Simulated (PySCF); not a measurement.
Gas-phase reaction: 3 CH₃SiH + 2 H₂ = 2 SiH₃ + (CH₃)₃SiH

Method: PySCF energies plus ideal-gas RRHO corrections (1 bar). † marks an energy on the PBE0/def2-TZVP geometry and frequencies. MP2 freezes the core. Open shells (unrestricted): SiH₃ (multiplicity 2); the rest are closed-shell singlets. CH₃SiH: computed as isolated molecules; such fragments, hydroxides, amides, oligomers or adducts are transient or little studied in the gas. MP2 isn't extrapolated to the basis-set limit.

M06-2X/def2-TZVP† gives ΔH°(298 K) = -382 kJ.

Q: What do MP2/def2-SVP†, PBE/def2-TZVP†, HF/def2-TZVP† give?

A: MP2/def2-SVP†: -435 kJ; PBE/def2-TZVP†: -394 kJ; HF/def2-TZVP†: -471 kJ. For scale, ΔH°(298 K) is -382 kJ at this level, -369 kJ at ωB97M-V/def2-TZVP†, and runs from -471 to -340 kJ over the 18 levels computed.
